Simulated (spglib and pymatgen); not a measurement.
SiO₂ structure problem

An unreduced description of a crystal follows.

```cif
data_O16Si8
_chemical_formula_sum 'O16 Si8'
_space_group_name_H-M_alt 'P 1'
_space_group_IT_number 1
_cell_length_a 9.82045
_cell_length_b 7.01261
_cell_length_c 9.91668
_cell_angle_alpha 135.004
_cell_angle_beta 59.680
_cell_angle_gamma 90.000
loop_
_space_group_symop_operation_xyz
  'x, y, z'
loop_
_atom_site_label
_atom_site_type_symbol
_atom_site_fract_x
_atom_site_fract_y
_atom_site_fract_z
_atom_site_occupancy
O1 O 0.68667 0.50012 0.19211 1
O2 O 0.31766 0.59586 0.66202 1
O3 O 0.69946 0.48116 0.66984 1
O4 O 0.80099 0.88562 0.80240 1
O5 O 0.43502 0.10590 0.04466 1
O6 O 0.19946 0.21428 0.53052 1
O7 O 0.56601 0.96250 0.15449 1
O8 O 0.05322 0.99984 0.81608 1
O9 O 0.18667 0.22090 0.03383 1
O10 O 0.30099 0.60676 0.19490 1
O11 O 0.45169 0.12742 0.54420 1
O12 O 0.95169 0.06356 0.15170 1
O13 O 0.55322 0.98808 0.67676 1
O14 O 0.93502 0.11842 0.68458 1
O15 O 0.81766 0.86318 0.30194 1
O16 O 0.06601 0.99984 0.31277 1
Si1 Si 0.86868 0.12784 0.87588 1
Si2 Si 0.12703 0.96860 0.91620 1
Si3 Si 0.38400 0.22268 0.47072 1
Si4 Si 0.36868 0.22916 0.98604 1
Si5 Si 0.12565 0.98280 0.43040 1
Si6 Si 0.62565 0.86026 0.91758 1
Si7 Si 0.88400 0.10368 0.36056 1
Si8 Si 0.62703 0.87170 0.42902 1
```

**Question.** Determine the space group and list the independent atoms.

**Answer.** Orthorhombic, point group 222, Pearson symbol oP24; the primitive cell holds 24 atoms. Sites, in one of the equivalent choices of origin:

Space group P2₁2₁2₁ (No. 19); a = 6.876 Å, b = 7.012 Å, c = 7.013 Å, α = 90.00°, β = 90.00°, γ = 90.00°

```
atom  site  symmetry       x       y       z
----  ----  --------  ------  ------  ------
Si      4a         1  0.7493  0.2564  0.1951
Si      4a         1  0.4923  0.4449  0.4956
O       4a         1  0.0587  0.1800  0.6863
O       4a         1  0.0754  0.6963  0.1643
O       4a         1  0.6897  0.0791  0.0605
O       4a         1  0.8231  0.4303  0.0638
```

Structure: Materials Project mp-556961, relaxed with DFT. Analysis: spglib and pymatgen, 0.01 Å.
